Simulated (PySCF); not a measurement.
SMILES [SiH3][SiH2][SiH2]c1occc1, GFN2-xTB optimised geometry.

```
18

Si    -2.34     1.49     1.50
Si    -2.62    -0.60     0.53
Si    -0.67    -1.72     0.00
C      0.66    -0.40     0.00
C      2.03    -0.40     0.00
C      2.44     0.96     0.00
C      1.30     1.69     0.00
O      0.22     0.89     0.00
H     -3.51     1.91     2.28
H     -1.21     1.51     2.43
H     -2.12     2.55     0.51
H     -3.44    -1.47     1.40
H     -3.45    -0.49    -0.69
H     -0.61    -2.38    -1.31
H     -0.22    -2.75     0.95
H      2.66    -1.26     0.00
H      3.45     1.33     0.00
H      1.12     2.75     0.00
```

Density from PBE0/def2-SVP (PySCF) at that geometry.

Minimum of the electron density along straight lines between bonded atoms, close to the bond critical point (lines longer than 1.1 times the sum of covalent radii, or with two minima, are not listed):

```
bond     length / Å  ρ at the minimum / e bohr⁻³  ∇²ρ there / e bohr⁻⁵  position (fraction from the first atom)
-------  ----------  ---------------------------  --------------------  ---------------------------------------
Si3–C4        1.877                        0.111                  0.38                                     0.38
C4–C5         1.367                        0.323                 -0.82                                     0.51
C5–C6         1.414                        0.292                 -0.69                                     0.50
C6–C7         1.361                        0.326                 -0.84                                     0.48
C4–O8         1.360                        0.275                     ?                                     0.33
C7–O8         1.340                        0.291                  0.11                                     0.33
Si1–H9        1.468                        0.115                  0.32                                     0.49
Si1–H10       1.466                        0.116                  0.33                                     0.49
Si1–H11       1.463                        0.116                  0.32                                     0.49
Si2–H12       1.475                        0.113                  0.31                                     0.49
Si2–H13       1.475                        0.113                  0.31                                     0.49
Si3–H14       1.471                        0.115                  0.31                                     0.49
Si3–H15       1.470                        0.115                  0.31                                     0.49
C5–H16        1.071                        0.286                 -1.11                                     0.63
C6–H17        1.071                        0.285                 -1.11                                     0.64
C7–H18        1.072                        0.291                 -1.17                                     0.65
```

Question: Fill in the missing entries.

Answer: 
- C4–O8, ∇²ρ there / e bohr⁻⁵: 0.09
